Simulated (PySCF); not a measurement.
Gas-phase reaction: 3 SiHF + 3 H2 = SiHF3 + 2 SiH4

Energies from PySCF (xtb for GFN2), thermal terms from the rigid-rotor harmonic-oscillator model, ideal gas at 1 bar. † marks an energy on the PBE0/def2-TZVP geometry and frequencies; other levels use their own. 6-31G* has spherical d functions here. All species are closed-shell singlets. SiHF: computed as isolated molecules; such fragments, hydroxides, amides, oligomers or adducts are transient or little studied in the gas.

HF/6-31G* gives ΔH°(298 K) = -716 kJ.

Q: What do GFN2-xTB, PBE0/def2-SVP†, PBE/def2-TZVP† give?

A: GFN2-xTB: -727 kJ; PBE0/def2-SVP†: -716 kJ; PBE/def2-TZVP†: -651 kJ. For scale, ΔH°(298 K) is -716 kJ at this level, -658 kJ at ωB97M-V/def2-TZVP†, and runs from -743 to -590 kJ over the 20 levels computed († marks an energy on the PBE0/def2-TZVP geometry).
